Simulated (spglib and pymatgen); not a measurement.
Simulated powder pattern, Fe Kα, λ = 1.93735 Å (kinematic, ideal powder, no thermal factors, no anomalous dispersion; the 14 strongest lines at most, above 1 %, up to 2θ = 90°):

```csv
2θ (°),I/Imax (%)
21.80,100
24.47,82
24.51,76
25.02,70
27.55,58
27.66,61
28.06,62
37.41,24
37.74,23
38.41,26
43.76,19
46.62,32
47.01,30
48.15,28
```

Problem. Pick the candidate that matches the pattern.
A) VBiO4, C2/c (No. 15), a = 7.3379 Å, b = 11.7477 Å, c = 5.1774 Å, α = γ = 90.00°, β = 134.88°
B) Li7BiO6, P1 (No. 1), a = 5.4346 Å, b = 5.4840 Å, c = 5.9512 Å, α = 63.53°, β = 64.43°, γ = 60.86°
C) LiMnO2, C2/m (No. 12), a = 5.4407 Å, b = 2.8099 Å, c = 5.3578 Å, α = γ = 90.00°, β = 116.23°
D) VBiO4, I4₁/a, origin choice 1 (No. 88), a = b = 5.1221 Å, c = 11.5921 Å, α = β = γ = 90.00°

Solution. B, Li7BiO6, P1 (No. 1), a = 5.4346 Å, b = 5.4840 Å, c = 5.9512 Å, α = 63.53°, β = 64.43°, γ = 60.86°

Other candidates: LiMnO2, DFT-relaxed, Materials Project mp-754656; VBiO4, DFT-relaxed, Materials Project mp-23506; VBiO4, DFT-relaxed, Materials Project mp-23044.

Coordinates from mp-38487 of the Materials Project (computed, not measured). By spglib and pymatgen, symprec 0.01 Å.
